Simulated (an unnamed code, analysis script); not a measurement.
## Ba2FeMoO6: magnetic anisotropy by several levels: cost of one run

unnamed code; unnamed-code DFT, two collinear spin channels, from typed moments; PBEsol+U, PAW set soft_1; PAW set soft_1. The cell holds 10 atoms.

input.yaml

```yaml
crystal:
  lattice:
    - [0.0, 4.0345, 4.0345]
    - [4.0345, 0.0, 4.0345]
    - [4.0345, 4.0345, 0.0]
  atoms:
    - { symbol: Ba, position: [0.25, 0.25, 0.25] }
    - { symbol: Ba, position: [0.75, 0.75, 0.75] }
    - { symbol: Fe, position: [0.5, 0.5, 0.5], spin: 4.0 }
    - { symbol: Mo, position: [0.0, 0.0, 0.0], spin: 2.0 }
    - { symbol: O, position: [0.7568, 0.2432, 0.2432] }
    - { symbol: O, position: [0.2432, 0.7568, 0.2432] }
    - { symbol: O, position: [0.2432, 0.7568, 0.7568] }
    - { symbol: O, position: [0.7568, 0.2432, 0.7568] }
    - { symbol: O, position: [0.2432, 0.2432, 0.7568] }
    - { symbol: O, position: [0.7568, 0.7568, 0.2432] }
magnetization:
  spin_polarized: true
kpoints:
  mp_grid: { grid: [4, 4, 4] }
hamiltonian:
  xc: pbesol
  hubbard:
    projectors: ortho-atomic
    sites:
      - { species: Fe, l: d, u_eff: 4.5 }
      - { species: Mo, l: d, u_eff: 2.0 }
  pseudopotentials: { kind: paw, paw: { folder: soft_1 }, xc_functional: pbe }
scf:
  occupations: { method: fermi_dirac, width: 0.05 }
  max_iter: 120
  convergence: { dr2_threshold: 1.0e-08 }
output:
  write_density: true
  write_potential: true
  elf: true
  volumetric_format: npy
```

Started as:

```bash
$ dft run input.yaml --threads 2 --pin off --max-ram 5632MiB --backend cpu --events-out ev --progress --plain --runs-dir out
```

The cutoff in use is 420 eV. For reference, a run of the same kind (10 atoms, 6 k-points, 106 bands, 2,637 plane waves and two-component spinors; 29 SCF cycles) took 79 s and 1.1 GiB on the same hardware.

What time and memory should one allow on 2 threads of Arm Neoverse V1, shared host?

A cutoff of 420 eV is a sphere of radius 10.5 Å⁻¹, so a cell of 131 Å³ holds about V·G³/6π² = 2,567 plane waves. Symmetry cuts the 4×4×4 mesh from 64 to 18 points. The run has 18 k-points, 56 bands, 2,637 plane waves and two spins. Taking the work of a cycle as k-points × spins × bands × plane waves, that is 1.6 times the reference, or 2.1 min at the reference's 29 cycles. The run needed 76 SCF cycles, which makes it about 5.4 min. One copy of the wavefunctions takes 0.079 GiB at 16 bytes a coefficient, against 0.05 GiB in the reference; grids, projectors and work arrays come on top. Measured: about 6 min, with a peak of 1.2 GiB. The estimate holds within 25 %.

[Logs and program files are shortened in this print: banners, set-up blocks, solver, clock and traceback lines can be left out without a mark of their own.]

[Logs are printed without paths, hosts, clocks, repeated set-up lines and the standing remarks that a program may print on its own settings, such as how far it seeks lower states.]

[Hosts, paths, dates, database ids (printed as entryN), source tags and the programs' standing remarks are cut or masked in the printed files.]
